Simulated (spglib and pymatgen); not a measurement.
Space group Fd-3m, origin choice 1 (No. 227); a = 7.623 Å, b = 7.623 Å, c = 7.623 Å, α = 90.00°, β = 90.00°, γ = 90.00°

```
atom  site  symmetry       x       y       z
----  ----  --------  ------  ------  ------
Ho      8b      -43m  0.5000  0.5000  0.5000
Pt     16c      .-3m  0.1250  0.1250  0.1250
```

Problem. Expand the sites to the full conventional cell.

Solution. 24 atoms, in fractional coordinates:

| atom | x | y | z |
|---|---|---|---|
| Ho | 0.0000 | 0.0000 | 0.5000 |
| Ho | 0.0000 | 0.5000 | 0.0000 |
| Ho | 0.2500 | 0.2500 | 0.7500 |
| Ho | 0.2500 | 0.7500 | 0.2500 |
| Ho | 0.5000 | 0.0000 | 0.0000 |
| Ho | 0.5000 | 0.5000 | 0.5000 |
| Ho | 0.7500 | 0.2500 | 0.2500 |
| Ho | 0.7500 | 0.7500 | 0.7500 |
| Pt | 0.1250 | 0.1250 | 0.1250 |
| Pt | 0.1250 | 0.3750 | 0.3750 |
| Pt | 0.1250 | 0.6250 | 0.6250 |
| Pt | 0.1250 | 0.8750 | 0.8750 |
| Pt | 0.3750 | 0.1250 | 0.3750 |
| Pt | 0.3750 | 0.3750 | 0.1250 |
| Pt | 0.3750 | 0.6250 | 0.8750 |
| Pt | 0.3750 | 0.8750 | 0.6250 |
| Pt | 0.6250 | 0.1250 | 0.6250 |
| Pt | 0.6250 | 0.3750 | 0.8750 |
| Pt | 0.6250 | 0.6250 | 0.1250 |
| Pt | 0.6250 | 0.8750 | 0.3750 |
| Pt | 0.8750 | 0.1250 | 0.8750 |
| Pt | 0.8750 | 0.3750 | 0.6250 |
| Pt | 0.8750 | 0.6250 | 0.3750 |
| Pt | 0.8750 | 0.8750 | 0.1250 |

Coordinates from mp-2579 of the Materials Project (computed, not measured). Analysis: spglib and pymatgen, 0.01 Å.
